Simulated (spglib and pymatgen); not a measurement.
**YbSeClO$_{3}$: a form to analyse**

```
CELL_PARAMETERS angstrom
      7.45259     0.00000     0.00000
      0.00000     7.24369     0.00000
      0.00000     0.00000     8.66533
ATOMIC_POSITIONS crystal
  Yb 0.10997 0.75000 0.44668
  Yb 0.89003 0.25000 0.55332
  Yb 0.39003 0.25000 0.94668
  Yb 0.60997 0.75000 0.05332
  Se 0.77027 0.25000 0.11865
  Se 0.22973 0.75000 0.88135
  Se 0.72973 0.75000 0.61865
  Se 0.27027 0.25000 0.38135
  Cl 0.52731 0.25000 0.64702
  Cl 0.47269 0.75000 0.35298
  Cl 0.97269 0.75000 0.14702
  Cl 0.02731 0.25000 0.85298
  O  0.13992 0.07111 0.44179
  O  0.86008 0.92889 0.55821
  O  0.36008 0.92889 0.94179
  O  0.63992 0.07111 0.05821
  O  0.63992 0.42889 0.05821
  O  0.36008 0.57111 0.94179
  O  0.86008 0.57111 0.55821
  O  0.13992 0.42889 0.44179
  O  0.22799 0.75000 0.68706
  O  0.77201 0.25000 0.31294
  O  0.27201 0.25000 0.18706
  O  0.72799 0.75000 0.81294
```

Compute the reciprocal basis b1, b2, b3 (a_i·b_j = 2π δ_ij).

rows in 1/Å:
```
0.8431  0.0000  0.0000
0.0000  0.8674  0.0000
0.0000  0.0000  0.7251
```

Zone volume 0.5303 Å⁻³.

Reduce the Γ-centred 5×5×4 Monkhorst–Pack mesh by symmetry and time reversal: how many points are left?

27 of 100.

The structure is the DFT-relaxed one (GGA, GGA+U or r2SCAN) of Materials Project entry mp-672688. By spglib and pymatgen, symprec 0.01 Å.
